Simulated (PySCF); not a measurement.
Gas-phase reaction: 2 SiHF₃ ⇌ 2 SiH + 3 F₂

Energies from PySCF, thermal terms from the rigid-rotor harmonic-oscillator model, ideal gas at 1 bar. The comparison is the NASA 1993 polynomial table, which mixes measured and estimated data. † marks an energy on the PBE0/def2-TZVP geometry and frequencies; other levels use their own. CCSD(T) freezes the core. Open shells (unrestricted): SiH (multiplicity 2, electronic degeneracy 4); the rest are closed-shell singlets. Spin-orbit splitting is ignored; it lowers the true energy and changes the entropy of SiH. CCSD(T) isn't extrapolated to the basis-set limit; its ΔH°(298 K) is 2911.9 kJ in def2-SVP and 3092.6 kJ in def2-TZVPP. The harmonic model lacks anharmonicity and excited electronic states, which grow with temperature; levels with a mode under 35 cm⁻¹ are left out. The table's entry may be an old estimate for SiHF₃, SiH (not checked at source).

```json
[
 {"level": "table", "ΔH°(298 K), kJ": "3155.0", "minus table": "-", "ΔG°(800 K), kJ": "2792.2"},
 {"level": "CCSD(T)/def2-SVP†", "ΔH°(298 K), kJ": "2911.9", "minus table": "-243.1", "ΔG°(800 K), kJ": "2553.2"},
 {"level": "HF/def2-TZVP†", "ΔH°(298 K), kJ": "3184.3", "minus table": "29.3", "ΔG°(800 K), kJ": "2825.5"},
 {"level": "PBE/def2-SVP", "ΔH°(298 K), kJ": "2844.3", "minus table": "-310.7", "ΔG°(800 K), kJ": "2487.8"},
 {"level": "PBE/def2-TZVP†", "ΔH°(298 K), kJ": "2947.2", "minus table": "-207.8", "ΔG°(800 K), kJ": "2588.5"},
 {"level": "PBE0/def2-QZVP†", "ΔH°(298 K), kJ": "3084.8", "minus table": "-70.2", "ΔG°(800 K), kJ": "2726.0"},
 {"level": "PBE0/def2-SVP†", "ΔH°(298 K), kJ": "2938.9", "minus table": "-216.1", "ΔG°(800 K), kJ": "2580.1"},
 {"level": "PBE0/def2-TZVP", "ΔH°(298 K), kJ": "3063.7", "minus table": "-91.3", "ΔG°(800 K), kJ": "2705.0"},
 {"level": "r2SCAN/def2-TZVP†", "ΔH°(298 K), kJ": "3115.0", "minus table": "-40.0", "ΔG°(800 K), kJ": "2756.2"}
]
```
